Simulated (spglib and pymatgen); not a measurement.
DyGaFeCo3 in P2/m

Space group P2/m (No. 10); a = 4.9179 Å, b = 4.0092 Å, c = 5.0258 Å, α = γ = 90.00°, β = 118.58°

```json
[
 {"atom": "Dy", "site": "1a", "symmetry": "2/m", "x": "0.0000", "y": "0.0000", "z": "0.0000"},
 {"atom": "Ga", "site": "1e", "symmetry": "2/m", "x": "0.5000", "y": "0.5000", "z": "0.0000"},
 {"atom": "Fe", "site": "1f", "symmetry": "2/m", "x": "0.0000", "y": "0.5000", "z": "0.5000"},
 {"atom": "Co", "site": "2m", "symmetry": "m", "x": "0.3263", "y": "0.0000", "z": "0.6518"},
 {"atom": "Co", "site": "1h", "symmetry": "2/m", "x": "0.5000", "y": "0.5000", "z": "0.5000"}
]
```

Problem. Generate every atomic position in the conventional cell.

Solution. 6 atoms, in fractional coordinates:

| atom | x | y | z |
|---|---|---|---|
| Dy | 0.0000 | 0.0000 | 0.0000 |
| Ga | 0.5000 | 0.5000 | 0.0000 |
| Fe | 0.0000 | 0.5000 | 0.5000 |
| Co | 0.3263 | 0.0000 | 0.6518 |
| Co | 0.6737 | 0.0000 | 0.3482 |
| Co | 0.5000 | 0.5000 | 0.5000 |

Coordinates from mp-1225818 of the Materials Project (computed, not measured). (spglib and pymatgen; tolerance 0.01 Å.)
